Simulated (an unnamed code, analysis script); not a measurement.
# YCo5: moments against volume

Aim: follow the moments and energy of YCo5 as the cell is scaled, from three starts.

Calculated with the unnamed code; PBE, PAW set soft_1.

Report form: the programs' logs are mostly left out.

### 1. The starting structure

It takes space group P6/mmm (No. 191, hexagonal). Conventional cell: a = 4.942 Å, b = 4.942 Å, c = 3.976 Å, α = 90.00°, β = 90.00°, γ = 120.00°. Nearest to Y lie 18 Co at 2.85 to 3.17 Å. Nearest to Co lie 9 Co at 2.45 to 2.85 Å and 3 Y at 2.85 Å. Nearest to Co lie 8 Co at 2.45 to 2.47 Å and 4 Y at 3.17 Å. Farther neighbours are not listed.

The cell of this run holds 6 atoms, 5 of them with a starting moment; values «a cell» refer to the cell of the run in question.

### 2. Starting state

First a free collinear run, to see which state the typed moments lead to.

input.yaml

```yaml
crystal:
  lattice:
    - [4.942, 0.0, 0.0]
    - [-2.471, 4.2798975455, 0.0]
    - [0.0, 0.0, 3.976]
  atoms:
    - { symbol: "Y", position: [0.0, 0.0, 0.0] }
    - { symbol: Co, position: [0.3333333333, 0.6666666667, 0.0], spin: 2.0 }
    - { symbol: Co, position: [0.6666666667, 0.3333333333, 0.0], spin: 2.0 }
    - { symbol: Co, position: [0.5, 0.0, 0.5], spin: 2.0 }
    - { symbol: Co, position: [0.5, 0.5, 0.5], spin: 2.0 }
    - { symbol: Co, position: [0.0, 0.5, 0.5], spin: 2.0 }
magnetization:
  spin_polarized: true
kpoints:
  mp_grid: { grid: [8, 8, 8] }
hamiltonian:
  xc: pbe
  pseudopotentials: { kind: paw, paw: { folder: soft_1 } }
scf:
  occupations: { method: fermi_dirac, width: 0.05 }
  max_iter: 120
  convergence: { dr2_threshold: 1.0e-08 }
  lower_state_search: "off"
```

Launch:

```bash
dft run input.yaml --threads 2 --pin off --max-ram 5120MiB --backend cpu --events-out ev --progress --plain --runs-dir out
```

It took 1.7 min on 2 threads of Intel Xeon at 2.50GHz (Skylake/Cascade Lake), shared host; peak memory 0.63 GiB; 91 s of CPU time.

Spin moment in the atom's sphere by atom:

```tsv
atom	spin moment in the atom's sphere (μB)
Y1	-0.18
Co2	1.58
Co3	1.58
Co4	1.61
Co5	1.61
Co6	1.61
```

Tables count atoms from 1; parts of the log count from 0.

The run ends ferromagnetic on the main sites, with smaller opposed moments on others, with a net moment of 7.24 μB a cell. Only this order was typed.

### 3. Denser mesh

Levels at the Fermi energy are partly filled, so moments and energy differences can hang on the k-mesh, and the state is solved again on a denser one.

input.yaml, the sections that differ from step 2:

```yaml
crystal:
  lattice:
    - [4.942, 0.0, 0.0]
    - [-2.471, 4.2798975455, 0.0]
    - [0.0, 0.0, 3.976]
  atoms:
    - { symbol: "Y", position: [0.0, 0.0, 0.0] }
    - { symbol: Co, position: [0.3333333333, 0.6666666667, 0.0], spin: 1.58 }
    - { symbol: Co, position: [0.6666666667, 0.3333333333, 0.0], spin: 1.58 }
    - { symbol: Co, position: [0.5, 0.0, 0.5], spin: 1.61 }
    - { symbol: Co, position: [0.5, 0.5, 0.5], spin: 1.61 }
    - { symbol: Co, position: [0.0, 0.5, 0.5], spin: 1.61 }
kpoints:
  mp_grid: { grid: [9, 9, 10] }
basis:
  ecutwfc: 420.0
checkpoint:
  read: start
  write: ck
  compress: false
  write_wavefunctions: false
  write_every: 100000
# magnetization, hamiltonian, scf: as in step 2
```

It took 1.7 min on 2 threads; peak memory 0.76 GiB; 91 s of CPU time.

Spin moment in the atom's sphere by atom:

```tsv
atom	spin moment in the atom's sphere (μB)
Y1	-0.19
Co2	1.57
Co3	1.57
Co4	1.60
Co5	1.60
Co6	1.60
```

The run ends ferromagnetic on the main sites, with smaller opposed moments on others, with a net moment of 7.16 μB a cell, against 7.24 μB on the first mesh.

The cell's volume is scaled by the factor named; fractional positions stay, and energies count from the lowest run.

### 4. Factor 0.82, typed moments

Three starts at each size show whether high-spin, low-spin and non-magnetic states coexist. One mesh, built for the smallest cell, and one cutoff serve all sizes, so that energies can be subtracted.

input.yaml, the sections that differ from step 3:

```yaml
crystal:
  lattice:
    - [4.62566338, 0.0, 0.0]
    - [-2.31283169, 4.005942, 0.0]
    - [0.0, 0.0, 3.72149689]
  atoms:
    - { symbol: "Y", position: [0.0, 0.0, 0.0] }
    - { symbol: Co, position: [0.3333333333, 0.6666666667, 0.0], spin: 2.0 }
    - { symbol: Co, position: [0.6666666667, 0.3333333333, 0.0], spin: 2.0 }
    - { symbol: Co, position: [0.5, 0.0, 0.5], spin: 2.0 }
    - { symbol: Co, position: [0.5, 0.5, 0.5], spin: 2.0 }
    - { symbol: Co, position: [0.0, 0.5, 0.5], spin: 2.0 }
kpoints:
  mp_grid: { grid: [10, 10, 10] }
output:
  stress: true
# magnetization, hamiltonian, scf, basis: as in step 3
# checkpoint: removed
```

Launch:

```bash
dft run input.yaml --threads 1 --pin off --max-ram 2560MiB --backend cpu --events-out ev --progress --plain --runs-dir out
```

Run time: 3.8 min. Hardware: 1 thread; peak memory 0.73 GiB.

It ends ferromagnetic, with 1.10 μB on the largest site.

### 5. Factor 0.82, starting moments cut to 30 %

A self-consistent run from these starting moments shows which magnetic state they lead to.

input.yaml, the sections that differ from step 4:

```yaml
crystal:
  lattice:
    - [4.62566338, 0.0, 0.0]
    - [-2.31283169, 4.005942, 0.0]
    - [0.0, 0.0, 3.72149689]
  atoms:
    - { symbol: "Y", position: [0.0, 0.0, 0.0] }
    - { symbol: Co, position: [0.3333333333, 0.6666666667, 0.0], spin: 0.6 }
    - { symbol: Co, position: [0.6666666667, 0.3333333333, 0.0], spin: 0.6 }
    - { symbol: Co, position: [0.5, 0.0, 0.5], spin: 0.6 }
    - { symbol: Co, position: [0.5, 0.5, 0.5], spin: 0.6 }
    - { symbol: Co, position: [0.0, 0.5, 0.5], spin: 0.6 }
# magnetization, kpoints, hamiltonian, scf, basis, output: as in step 4
```

The job ended after 4.1 min (1 thread; peak memory 0.71 GiB).

It ends ferromagnetic, with 1.10 μB on the largest site.

### 6. Factor 0.94, starting moments cut to 30 %

The density is converged from the given moments; the state reached depends on that start.

input.yaml, as its differences from that of step 5:

```diff
@@ -2,5 +2,5 @@
   lattice:
-    - [4.62566338, 0.0, 0.0]
-    - [-2.31283169, 4.005942, 0.0]
-    - [0.0, 0.0, 3.72149689]
+    - [4.84111455, 0.0, 0.0]
+    - [-2.42055727, 4.19252818, 0.0]
+    - [0.0, 0.0, 3.89483437]
   atoms:
```

Elapsed: 3.8 min, on 1 thread; peak memory 0.76 GiB.

It ends ferromagnetic on the main sites, with smaller opposed moments on others, with 1.53 μB on the largest site.

For the largest spin moment in the atom's sphere, step 5 gave 1.10 μB; this run, with scale 0.94, gives 1.53 μB (+39 %).

### 7. Factor 1, no spin

input.yaml, the sections that differ from step 6:

```yaml
crystal:
  lattice:
    - [4.942, 0.0, 0.0]
    - [-2.471, 4.27989755, 0.0]
    - [0.0, 0.0, 3.976]
  atoms:
    - { symbol: "Y", position: [0.0, 0.0, 0.0] }
    - { symbol: Co, position: [0.3333333333, 0.6666666667, 0.0] }
    - { symbol: Co, position: [0.6666666667, 0.3333333333, 0.0] }
    - { symbol: Co, position: [0.5, 0.0, 0.5] }
    - { symbol: Co, position: [0.5, 0.5, 0.5] }
    - { symbol: Co, position: [0.0, 0.5, 0.5] }
scf:
  occupations: { method: fermi_dirac, width: 0.05 }
  max_iter: 120
  convergence: { dr2_threshold: 1.0e-08 }
# kpoints, hamiltonian, basis, output: as in step 6
# magnetization: removed
```

It took 60 s on 1 thread; peak memory 0.57 GiB.

This is the reference without moments at this size.

### 8. Factor 1.06, no spin

input.yaml, as its differences from that of step 7:

```diff
@@ -2,5 +2,5 @@
   lattice:
-    - [4.942, 0.0, 0.0]
-    - [-2.471, 4.27989755, 0.0]
-    - [0.0, 0.0, 3.976]
+    - [5.03892657, 0.0, 0.0]
+    - [-2.51946328, 4.36383842, 0.0]
+    - [0.0, 0.0, 4.05398058]
   atoms:
```

Elapsed: 59 s, on 1 thread; peak memory 0.58 GiB.

This is the reference without moments at this size.

### 9. Factor 1.2, no spin

input.yaml, as its differences from that of step 8:

```diff
@@ -2,5 +2,5 @@
   lattice:
-    - [5.03892657, 0.0, 0.0]
-    - [-2.51946328, 4.36383842, 0.0]
-    - [0.0, 0.0, 4.05398058]
+    - [5.25165865, 0.0, 0.0]
+    - [-2.62582932, 4.5480698, 0.0]
+    - [0.0, 0.0, 4.22513047]
   atoms:
```

Elapsed: 71 s, on 1 thread; peak memory 0.6 GiB.

This is the reference without moments at this size.

The other 21 runs of this kind were made alike; their results stand in the table below.

### 10. Other settings

A test of how the program answers to a changed input.

input.yaml

```yaml
crystal:
  lattice:
    - [4.62566338, 0.0, 0.0]
    - [-2.31283169, 4.005942, 0.0]
    - [0.0, 0.0, 3.72149689]
  atoms:
    - { symbol: "Y", position: [0.0, 0.0, 0.0] }
    - { symbol: Co, position: [0.3333333333, 0.6666666667, 0.0], spin: 2.0 }
    - { symbol: Co, position: [0.6666666667, 0.3333333333, 0.0], spin: 2.0 }
    - { symbol: Co, position: [0.5, 0.0, 0.5], spin: 2.0 }
    - { symbol: Co, position: [0.5, 0.5, 0.5], spin: 2.0 }
    - { symbol: Co, position: [0.0, 0.5, 0.5], spin: 2.0 }
magnetization:
  spin_polarized: true
  magnetic_field: [0, 0, 300]
kpoints:
  mp_grid: { grid: [10, 10, 10] }
hamiltonian:
  xc: pbe
  pseudopotentials: { kind: paw, paw: { folder: soft_1 } }
scf:
  occupations: { method: fermi_dirac, width: 0.05 }
  max_iter: 80
  convergence: { dr2_threshold: 1.0e-08 }
  lower_state_search: "off"
basis:
  ecutwfc: 420.0
output:
  stress: true
```

Launch:

```bash
dft run input.yaml --threads 2 --pin off --max-ram 5120MiB --backend cpu --events-out ev --progress --plain --runs-dir out
```

Elapsed: 0.07 s, on 2 threads; peak memory 0.038 GiB.

The run ended with an error.

The program's message: “Error: inconsistent input (magnetization.magnetic_field, magnetization.spin_polarized): is a list, and a spin_polarized run has one axis for its moments and the field — type the one component along it …”

The change that led to it: magnetization = {"magnetic_field": [0, 0, 300]}.

### 11. All sizes

```tsv
factor	E typed (meV/atom)	E small	E no spin	largest moment, typed (μB)	small	state, typed	state, small
0.82	245.1	245.1	266.9	1.10	1.10	ferromagnetic	ferromagnetic
0.88	87.9	87.9	147.4	1.45	1.45	ferromagnetic	ferromagnetic
0.94	12.9	12.9	112.4	1.53	1.53	ferromagnetic	ferromagnetic
0.97	0.0	0.0	118.5	1.57	1.57	ferromagnetic	ferromagnetic
1	0.1	0.1	137.0	1.60	1.60	ferromagnetic	ferromagnetic
1.03	11.4	11.4	165.8	1.63	1.63	ferromagnetic	ferromagnetic
1.06	31.9	31.9	203.5	1.66	1.66	ferromagnetic	ferromagnetic
1.12	95.4	95.4	299.4	1.72	1.72	ferromagnetic	ferromagnetic
1.2	213.7	213.7	457.6	1.78	1.78	ferromagnetic	ferromagnetic
```

### 12. What came out

```
lowest run                  : factor 0.97, typed moments
largest moment, typed start : 1.10 μB at 0.82 to 1.78 μB at 1.2
gain by magnetism           : 21.8 to 243.9 meV/atom
```

In words: From a factor of 0.82 to 1.2 the largest moment goes from 1.1 to 1.78 μB. The moment grows with the cell, as narrower bands favour. Site moments are taken in spheres that grow with the cell. Both magnetic starts, which share one pattern of signs, end on one state at every size; other orders were not tried. Without spin the lowest energy lies at 0.94, under the magnetic state's 0.97: moments expand the cell. The cell's shape and the atoms were not relaxed. The 27 scaled-cell runs took 71 min of wall time, added up.

[Logs and program files are shortened in this print: banners, set-up blocks, solver, clock and traceback lines can be left out without a mark of their own.]

[Logs are printed without paths, hosts, clocks, repeated set-up lines and the standing remarks that a program may print on its own settings, such as how far it seeks lower states.]

[Hosts, paths, dates, database ids (printed as entryN), source tags and the programs' standing remarks are cut or masked in the printed files.]

[Where the input sets lower_state_search to off, the program did not look for lower states, so one may exist.]
